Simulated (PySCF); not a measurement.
Si(H)2(OH)(OEt) (C2H8O2Si), SMILES O(CC)[SiH2]O.

Geometry: r2SCAN-D4/def2-SVP. One conformer was computed; it need not be the lowest.

Method: PySCF with SMD-ωB97X/6-31G*.

Solvation free energies are E(SMD) − E(gas) at the gas-phase geometry, for 1 M in both phases. In vacuum the dipole moment is 1.08 D.

| solvent | ΔG(solv) (kcal/mol) | its non-electrostatic (CDS) part | dipole (D) |
|---|---|---|---|
| water | -4.8 | 3.4 | 1.32 |
| ethanol | [?] | [?] | [?] |
| n-hexane | -3.2 | -1.8 | 1.15 |

Q: Complete the blanks. (The exact figures need the calculation; the answer reports its results.)

A: 
- ethanol, ΔG(solv) (kcal/mol): -7.1
- ethanol, its non-electrostatic (CDS) part: 0.3
- ethanol, dipole (D): 1.32
